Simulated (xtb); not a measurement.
F₃Si, charge +1, singlet, at a GFN2-xTB geometry (a state made from the parent by changing its charge), atoms displaced at random by about 0.02 Å a coordinate; xtb with GFN1-xTB.

Here is a job for xtb.
```
$ xtb mol.xyz --gfn 1 --chrg 1 --opt --json

# file mol.xyz
4

F      1.51610924    -0.01298711     0.03819843
Si     0.02292288    -0.01029262     0.01042562
F     -0.76811100     1.34933724     0.03151993
F     -0.76774806    -1.32110375    -0.06068581
```

Output, abridged:

```
   ID    Z sym.   atoms
    1    9 F      1, 3, 4
    2   14 Si     2

           -------------------------------------------------
          |                Calculation Setup                |
           -------------------------------------------------

           -------------------------------------------------
          |                 G F N 1 - x T B                 |
           -------------------------------------------------

          ...................................................
          :                      SETUP                      :
          :.................................................:
          :  # basis functions                  22          :
          :  # atomic orbitals                  21          :
          :  # shells                            9          :
          :  # electrons                        24          :
          :  # halogen bonds                     0          :
          :  max. iterations                   250          :
          :  Hamiltonian                  GFN1-xTB          :
          :  restarted?                      false          :
          :  GBSA solvation                  false          :
          :  PC potential                    false          :
          :  electronic temp.          300.0000000     K    :
          :  accuracy                    1.0000000          :
          :  -> integral cutoff          0.2500000E+02      :
          :  -> integral neglect         0.1000000E-07      :
          :  -> SCF convergence          0.1000000E-05 Eh   :
          :  -> wf. convergence          0.2000000E-04 e    :
          :  Broyden damping             0.4000000          :
          :  net charge                          1          :
          :  unpaired electrons                  0          :
          ...................................................

 iter      E             dE          RMSdq      gap      omega  full diag
   1    -16.8639979 -0.168640E+02  0.965E+00    5.93       0.0  T
   2    -16.7885971  0.754007E-01  0.649E+00    3.81       1.0  T
   3    -16.6656533  0.122944E+00  0.572E+00    7.06       1.0  T
   4    -16.9621491 -0.296496E+00  0.859E-01    5.45       1.0  T
   5    -16.9696007 -0.745160E-02  0.190E-01    5.11       1.0  T
   6    -16.9692126  0.388080E-03  0.185E-01    5.06       1.0  T
   7    -16.9696473 -0.434669E-03  0.427E-02    5.14       1.2  T
   8    -16.9696667 -0.193934E-04  0.159E-02    5.13       3.1  T
[...]
         :: total energy             -16.907695694716 Eh    ::
 * total energy  :   -16.9076957 Eh     change       -0.2486900E-12 Eh
 * total energy  :   -16.9091593 Eh     change       -0.1463631E-02 Eh
 * total energy  :   -16.9099311 Eh     change       -0.7717610E-03 Eh
 * total energy  :   -16.9099362 Eh     change       -0.5140868E-05 Eh
 * total energy  :   -16.9099503 Eh     change       -0.1404476E-04 Eh
 * total energy  :   -16.9099535 Eh     change       -0.3262779E-05 Eh
 * total energy  :   -16.9099554 Eh     change       -0.1906996E-05 Eh
   *** GEOMETRY OPTIMIZATION CONVERGED AFTER 7 ITERATIONS ***
         :: total energy             -16.909955442635 Eh    ::
[...]
        10        2.0000           -0.8628837             -23.4803
        11        2.0000           -0.8627900             -23.4777
        12        2.0000           -0.8548961             -23.2629 (HOMO)
        13                         -0.6637840             -18.0625 (LUMO)
        14                         -0.5018381             -13.6557
        15                         -0.3037968              -8.2667
        16                         -0.3025754              -8.2335
        17                         -0.2823648              -7.6835
        18                         -0.2817887              -7.6679
        19                         -0.0482801              -1.3138
        20                          0.5257392              14.3061
        21                          0.5279585              14.3665
      -------------------------------------------------------------
                  HL-Gap            0.1911121 Eh            5.2004 eV
             Fermi-level           -0.7593400 Eh          -20.6627 eV

  Mulliken/CM5 charges         n(s)   n(p)   n(d)
     1F     0.01137  0.03840   1.736  5.252  0.000
     2Si    0.96608  0.88498   0.904  0.916  1.214
     3F     0.01125  0.03830   1.736  5.253  0.000
     4F     0.01130  0.03832   1.736  5.252  0.000

Wiberg/Mayer (AO) data.
largest (>0.10) Wiberg bond orders for each atom

 ---------------------------------------------------------------------------
     #   Z sym  total        # sym  WBO       # sym  WBO       # sym  WBO
 ---------------------------------------------------------------------------
     1   9 F    1.670 --     2 Si   1.546
     2  14 Si   4.637 --     1 F    1.546     3 F    1.546     4 F    1.546
     3   9 F    1.670 --     2 Si   1.546
     4   9 F    1.670 --     2 Si   1.546
 ---------------------------------------------------------------------------

Topologies differ in total number of bonds
Writing topology from bond orders to xtbtopo.mol

 dipole moment from electron density (au)
     X       Y       Z
   0.0037  -0.0013   0.0343  total (Debye):    0.088

optimized geometry written to: xtbopt.xyz

           -------------------------------------------------
          | TOTAL ENERGY              -16.909955442635 Eh   |
          | GRADIENT NORM               0.000849048673 Eh/α |
          | HOMO-LUMO GAP               5.200425445954 eV   |
           -------------------------------------------------

normal termination of xtb
```
